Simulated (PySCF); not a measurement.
Gas-phase reaction: 2 SbF₅ + 3 H₂ → 2 SbH₃ + 5 F₂

Method: PySCF energies plus ideal-gas RRHO corrections (1 bar). † marks an energy on the PBE0/def2-TZVP geometry and frequencies. MP2 and CCSD(T) freeze the core. All species are closed-shell singlets. Sb: scalar-relativistic def2 core potential, no spin-orbit coupling. MP2 isn't extrapolated to the basis-set limit; its ΔH°(298 K) is 2693.7 kJ in def2-SVP and 2869.1 kJ in def2-TZVPP. CCSD(T) isn't extrapolated to the basis-set limit; its ΔH°(298 K) is 2468.2 kJ in def2-SVP and 2696.1 kJ in def2-TZVPP. The harmonic model lacks anharmonicity and excited electronic states, which grow with temperature; levels with a mode under 35 cm⁻¹ are left out. Soft modes under 120 cm⁻¹ make the harmonic entropy rough for SbF₅.

```tsv
level	ΔE electronic, kJ	ΔH°(298 K), kJ	ΔS°(298 K), J/K	ΔG°(1000 K), kJ
CCSD(T)/def2-SVP†	2478	2468	392	2105
HF/def2-TZVP†	2891	2882	392	2518
M06-2X/def2-TZVP†	2964	2954	392	2591
MP2/def2-TZVPP†	2879	2869	392	2506
r2SCAN/def2-TZVP†	2781	2771	392	2408
LDA/def2-TZVP†	2711	2701	392	2338
```
ΔH° is lowest at CCSD(T)/def2-SVP† and highest at M06-2X/def2-TZVP†. No reference value is set beside these.
